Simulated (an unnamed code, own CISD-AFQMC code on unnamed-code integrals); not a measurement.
CHF, SMILES `[CH]F` (excited triplet) (charge 0, multiplicity 3). This triplet is an excited state, 0.67 eV above the relaxed singlet at the level composite: frozen-core CCSD(T) with HF/cc-pV5Z and the correlation energy extrapolated as X^-3 from cc-pVQZ and cc-pV5Z, plus phaseless AFQMC minus CCSD(T) in cc-pVTZ // PBE0-D3(BJ)/def2-TZVP (unnamed code).

Z-matrix (Å, degrees):
```
C
F 1 1.3048
H 1 1.0888 2 121.84
```
Charge 0, spin multiplicity 3.

Frozen-core correlation energies in cc-pVDZ at a geometry from PBE0-D3(BJ)/def2-TZVP, on an HF energy of -137.77443 Ha (<S^2> = 2.01). Wave-function levels are from the unnamed code, the walk from an own CISD-AFQMC code on the unnamed code integrals (time step 0.005/Ha, trial state from CCSD amplitudes, largest double 0.03).

| level | correlation energy (mHa) |
|---|---|
| MP2 | -273.2 |
| CCSD | -290.2 |
| CCSD(T) | -295.7 |
| CCSDT(Q) | -296.8 |

**Question.** What correlation energy does phaseless AFQMC give, and where does it lie among these levels?

**Answer.** -296.4 ± 0.3 mHa (one standard error). AFQMC minus each level: MP2 -23.2 mHa, CCSD -6.2 mHa, CCSD(T) -0.7 mHa, CCSDT(Q) +0.4 mHa.
